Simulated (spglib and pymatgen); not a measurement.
**ZrCu in P2₁/m**

Space group P2₁/m (No. 11); a = 3.242 Å, b = 4.138 Å, c = 5.510 Å, α = γ = 90.00°, β = 105.91°

```csv
atom,site,symmetry,x,y,z
Zr,2e,m,0.3526,0.7500,0.1937
Cu,2e,m,0.0592,0.7500,0.6377
```

### Question
What layers does a cut along (011) meet, and what is the surface unit cell?

### Answer
Surface mesh 3.242 Å × 6.891 Å, angle 102.7°, area 21.80 Å². The stacking repeats (up to a lateral shift) every 3.261 Å. Layers (atoms within 0.1 Å grouped), per mesh:

```csv
layer,height (Å),atoms,gap to next (Å)
1,0.00,Zr,0.37
2,0.37,Zr,1.08
3,1.45,Cu,0.73
4,2.18,Cu,1.08
```

Structure: Materials Project mp-1067210, relaxed with DFT. By spglib and pymatgen, symprec 0.01 Å.
